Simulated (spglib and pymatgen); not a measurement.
```cif
data_Cd16Ir16Pr64
_chemical_formula_sum 'Pr64 Cd16 Ir16'
_space_group_name_H-M_alt 'F-43m'
_space_group_IT_number 216
_space_group_name_Hall 'F -4 2 3'
_cell_length_a 14.14997
_cell_length_b 14.14997
_cell_length_c 14.14997
_cell_angle_alpha 90.000
_cell_angle_beta 90.000
_cell_angle_gamma 90.000
loop_
_atom_site_label
_atom_site_type_symbol
_atom_site_symmetry_multiplicity
_atom_site_Wyckoff_symbol
_atom_site_fract_x
_atom_site_fract_y
_atom_site_fract_z
_atom_site_occupancy
Pr1 Pr 16 e 0.90202 0.90202 0.90202 1
Pr2 Pr 24 g 0.05890 0.25000 0.25000 1
Pr3 Pr 24 f 0.00000 0.00000 0.31042 1
Cd1 Cd 16 e 0.67109 0.67109 0.67109 1
Ir1 Ir 16 e 0.10867 0.10867 0.10867 1
```

### Question
Compute the powder pattern for Ag Kα radiation (λ = 0.560885 Å).

### Answer
Simulated powder pattern, Ag Kα, λ = 0.560885 Å (kinematic, ideal powder, no thermal factors, no anomalous dispersion; the 30 strongest lines at most, above 1 %, up to 2θ = 30°):

| 2θ (°) | d (Å) | I/Imax (%) | hkl |
|---|---|---|---|
| 3.93 | 8.169 | 13 | (111) |
| 7.54 | 4.266 | 5.4 | (311) |
| 7.87 | 4.085 | 8.1 | (222) |
| 9.91 | 3.246 | 12 | (331) |
| 11.14 | 2.888 | 37 | (422) |
| 11.82 | 2.723 | 100 | (511)+(333) |
| 12.87 | 2.501 | 40 | (440) |
| 13.47 | 2.392 | 12 | (531) |
| 13.66 | 2.358 | 3.4 | (442)+(600) |
| 14.94 | 2.158 | 4.4 | (533) |
| 15.78 | 2.042 | 4.2 | (444) |
| 16.27 | 1.981 | 8.8 | (711)+(551) |
| 16.43 | 1.962 | 5.3 | (640) |
| 17.51 | 1.842 | 12 | (731)+(553) |
| 18.67 | 1.729 | 5.0 | (733) |
| 18.81 | 1.716 | 4.7 | (644)+(820) |
| 19.36 | 1.668 | 44 | (660)+(822) |
| 19.77 | 1.634 | 17 | (555)+(751) |
| 20.81 | 1.553 | 5.0 | (911)+(753) |
| 21.80 | 1.483 | 3.1 | (931) |
| 22.75 | 1.422 | 15 | (933)+(755) |
| 22.86 | 1.415 | 4.4 | (860)+(10 0 0) |
| 23.32 | 1.388 | 8.8 | (10 2 0)+(862) |
| 23.66 | 1.368 | 17 | (951)+(773) |
| 24.65 | 1.314 | 6.8 | (10 4 0)+(864) |
| 26.22 | 1.236 | 4.7 | (955)+(11 3 1) |
| 27.03 | 1.200 | 5.3 | (973)+(11 3 3) |
| 27.52 | 1.179 | 9.1 | (884)+(12 0 0) |
| 27.81 | 1.167 | 16 | (11 5 1)+(777) |
| 28.29 | 1.148 | 17 | (10 6 4)+(12 2 2) |

Structure: Materials Project mp-1209709, relaxed with DFT. (spglib and pymatgen; tolerance 0.01 Å.)
